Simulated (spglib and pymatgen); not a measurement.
Total pair distribution g(r) of the ideal crystal, all pairs weighted alike, broadened by a Gaussian of σ = 0.08 Å:

(r (Å), g(r)): (1.9, 0.00); (2.0, 0.02); (2.1, 0.58); (2.2, 3.13); (2.3, 3.53); (2.4, 0.84); (2.5, 0.05); (2.6, 0.29); (2.7, 1.95); (2.8, 2.85); (2.9, 0.91); (3.0, 0.20); (3.1, 1.00); (3.2, 1.47); (3.3, 0.45); (3.4, 0.07); (3.5, 0.36); (3.6, 0.82); (3.7, 2.17); (3.8, 3.69); (3.9, 1.56); (4.0, 0.16); (4.1, 0.01); (4.2, 0.07); (4.3, 0.91); (4.4, 2.50); (4.5, 1.96); (4.6, 1.28); (4.7, 1.21); (4.8, 0.73); (4.9, 0.87); (5.0, 1.01); (5.1, 0.75); (5.2, 0.45); (5.3, 0.31); (5.4, 0.29); (5.5, 0.11); (5.6, 0.04); (5.7, 0.37); (5.8, 1.33); (5.9, 1.70); (6.0, 1.73)

### Question
To which candidate does the pair distribution belong?
(A) DyClO, R-3m, hexagonal axes (No. 166), a = b = 3.7892 Å, c = 28.3672 Å, α = β = 90.00°, γ = 120.00°
(B) Dy2SbO2, I4/mmm (No. 139), a = b = 3.8304 Å, c = 13.2630 Å, α = β = γ = 90.00°
(C) BiClO, P4/nmm, origin choice 1 (No. 129), a = b = 3.8934 Å, c = 7.4932 Å, α = β = γ = 90.00°
(D) CsDyO2, P6₃/mmc (No. 194), a = b = 3.5295 Å, c = 13.6673 Å, α = β = 90.00°, γ = 120.00°

### Answer
A, DyClO, R-3m, hexagonal axes (No. 166), a = b = 3.7892 Å, c = 28.3672 Å, α = β = 90.00°, γ = 120.00°

Other candidates: BiClO, DFT-relaxed, Materials Project mp-22939; Dy2SbO2, DFT-relaxed, Materials Project mp-1178366; CsDyO2, DFT-relaxed, Materials Project mp-754138.

Structure: Materials Project mp-1178362, relaxed with DFT. (spglib and pymatgen; tolerance 0.01 Å.)
